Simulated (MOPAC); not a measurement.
A run for MOPAC: AM1 on CH4S (SMILES CS).

```
AM1 1SCF PRECISE CHARGE=0 THREADS=1
CH4S

C     -0.57243057 1     0.40471506 1     4.56033543 1
S      0.52123973 1    -0.90028766 1     5.20909961 1
H     -1.49701841 1    -0.01445941 1     4.16891586 1
H     -0.81057882 1     1.05211185 1     5.40256265 1
H     -0.07413190 1     0.99768687 1     3.79561804 1
H      0.63415533 1    -1.59148148 1     4.06213939 1
```

Program output:

```
*******************************************************************************
 **                                                                           **
 **                              MOPAC v23.2.5                                **
 **                                                                           **
 *******************************************************************************
 ** MOPAC's Digital Object Identifier: https://doi.org/10.5281/zenodo.6511958 **
 **                                                                           **
 ** Please cite the open-source release paper for use of this MOPAC version:  **
 ** J. E. Moussa and J. J. P. Stewart (2026)                                  **
 ** MOPAC: An open-source semiempirical molecular orbital program             **
 ** J. Open Source Softw., 11(119), 8025, https://doi.org/10.21105/joss.08025 **
 *******************************************************************************

                              AM1 CALCULATION RESULTS

 *******************************************************************************
 *  AM1        - The AM1 Hamiltonian to be used
 *
 *
 *
 *                 CHARGE ON SYSTEM = 0
 *
 *
 *
 *  PRECISE    - TIGHTER CRITERIA TO BE USED
 *  1SCF       - DO 1 SCF AND THEN STOP
 *  THREADS=1  - MULTI-THREADING NOT USED
 *  T=         - A TIME OF 172800.0 SECONDS REQUESTED
 *  DUMP=N     - RESTART FILE WRITTEN EVERY 7200.0 SECONDS REQUESTED
 *******************************************************************************
AM1 1SCF PRECISE CHARGE=0 THREADS=1
 CH4S

   ATOM   CHEMICAL          X               Y               Z
  NUMBER   SYMBOL      (ANGSTROMS)     (ANGSTROMS)     (ANGSTROMS)

     1       C         -0.57243057  *   0.40471506  *   4.56033543  *
     2       S          0.52123973  *  -0.90028766  *   5.20909961  *
     3       H         -1.49701841  *  -0.01445941  *   4.16891586  *
     4       H         -0.81057882  *   1.05211185  *   5.40256265  *
     5       H         -0.07413190  *   0.99768687  *   3.79561804  *
     6       H          0.63415533  *  -1.59148148  *   4.06213939  *



          CARTESIAN COORDINATES

    NO.       ATOM           X           Y           Z

     1         C         -0.5724      0.4047      4.5603
     2         S          0.5212     -0.9003      5.2091
     3         H         -1.4970     -0.0145      4.1689
     4         H         -0.8106      1.0521      5.4026
     5         H         -0.0741      0.9977      3.7956
     6         H          0.6342     -1.5915      4.0621

  H: (AM1): M.J.S. DEWAR ET AL, J. AM. CHEM. SOC. 107 3902-3909 (1985)
  C: (AM1): M.J.S. DEWAR ET AL, J. AM. CHEM. SOC. 107 3902-3909 (1985)
  S: (AM1): M.J.S. DEWAR, Y-C YUAN, INORGANIC CHEMISTRY, 29, 3881:3890,  (1990)

           Empirical Formula: C H4 S  =     6 atoms



      MOLECULAR POINT GROUP   :   Cs


      RHF CALCULATION, NO. OF DOUBLY OCCUPIED LEVELS = 7


 -------------------------------------------------------------------------------
 AM1 1SCF PRECISE CHARGE=0 THREADS=1
 CH4S



     1SCF WAS SPECIFIED, SO BFGS WAS NOT USED
     SCF FIELD WAS ACHIEVED


                              AM1 CALCULATION
                                                       MOPAC v23.2.5 Linux




          FINAL HEAT OF FORMATION =         -2.52786 KCAL/MOL =     -10.57658 KJ/MOL


          COSMO AREA              =         82.32 SQUARE ANGSTROMS
          COSMO VOLUME            =         66.91 CUBIC ANGSTROMS

          IONIZATION POTENTIAL    =          9.011340 EV
          HOMO LUMO ENERGIES (EV) =         -9.011  0.828
          NO. OF FILLED LEVELS    =          7
          MOLECULAR WEIGHT        =         48.1026         POINT GROUP:  Cs

          MOLECULAR DIMENSIONS (Angstroms)

            Atom       Atom       Distance
            H     6    H     4     3.29736
            S     2    H     3     2.13712
            H     5    S     2     1.61425


          SCF CALCULATIONS        =          1





   ATOM   CHEMICAL          X               Y               Z
  NUMBER   SYMBOL      (ANGSTROMS)     (ANGSTROMS)     (ANGSTROMS)

     1       C         -0.57243057  *   0.40471506  *   4.56033543  *
     2       S          0.52123973  *  -0.90028766  *   5.20909961  *
     3       H         -1.49701841  *  -0.01445941  *   4.16891586  *
     4       H         -0.81057882  *   1.05211185  *   5.40256265  *
     5       H         -0.07413190  *   0.99768687  *   3.79561804  *
     6       H          0.63415533  *  -1.59148148  *   4.06213939  *

                             CARTESIAN COORDINATES

   1    C       -0.572430570     0.404715060     4.560335430
   2    S        0.521239730    -0.900287660     5.209099610
   3    H       -1.497018410    -0.014459410     4.168915860
   4    H       -0.810578820     1.052111850     5.402562650
   5    H       -0.074131900     0.997686870     3.795618040
   6    H        0.634155330    -1.591481480     4.062139390


           Empirical Formula: C H4 S  =     6 atoms



      MOLECULAR POINT GROUP   :   Cs


                  EIGENVALUES
 -30.01810 -18.44033 -15.29104 -14.69236 -13.45915 -11.63600  -9.01134   0.82787
   1.58812   3.96924   3.99709   4.57891


              NET ATOMIC CHARGES AND DIPOLE CONTRIBUTIONS

  ATOM NO.   TYPE          CHARGE      No. of ELECS.   s-Pop       p-Pop
    1          C          -0.285860        4.2859     1.23127     3.05459
    2          S          -0.052773        6.0528     1.88303     4.16974
    3          H           0.094035        0.9060     0.90597
    4          H           0.111226        0.8888     0.88877
    5          H           0.094390        0.9056     0.90561
    6          H           0.038982        0.9610     0.96102
 DIPOLE           X         Y         Z       TOTAL
 POINT-CHG.    -0.370     0.382    -0.331     0.627
 HYBRID        -0.521     0.189    -1.250     1.368
 SUM           -0.891     0.571    -1.582     1.903


          ATOMIC ORBITAL ELECTRON POPULATIONS

     Atom    s        px        py        pz
    1  C   1.23127   1.00801   0.99737   1.04921
    2  S   1.88303   1.65917   1.32562   1.18496
    3  H   0.90597
    4  H   0.88877
    5  H   0.90561
    6  H   0.96102

 **********************
 *                    *
 * JOB ENDED NORMALLY *
 *                    *
 **********************




 == MOPAC DONE ==
```

The run finished.

Cost: around 0.020 core-seconds (rough).
